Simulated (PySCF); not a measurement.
C3H6O2Si, SMILES [SiH2]1O[C@@H](C1=O)C.

Geometry: PBE0-D3(BJ)/def2-SVP. The structure was generated by enumeration; whether it is a known compound was not checked.

All values below come from HF/def2-TZVP run with PySCF.

Gas-phase values at a fixed geometry.

```
Item                                                                                                            Value
---------------------------------------------------------------------------------------------  ----------------------
total energy                                                                                       -555.86939 hartree
highest occupied level                                                                                      -10.15 eV
lowest empty level                                                                                            2.36 eV
orbital gap                                                                                                  12.52 eV
dipole moment                                                                                                  1.50 D
quadrupole, principal values (traceless, Buckingham form, about the centre of nuclear charge)  -13.34, 3.88, 9.46 D·Å
mean static polarisability                                                                       60.1 bohr³ (8.91 Å³)
polarisability, principal values                                                               51.2, 56.8, 72.4 bohr³
```
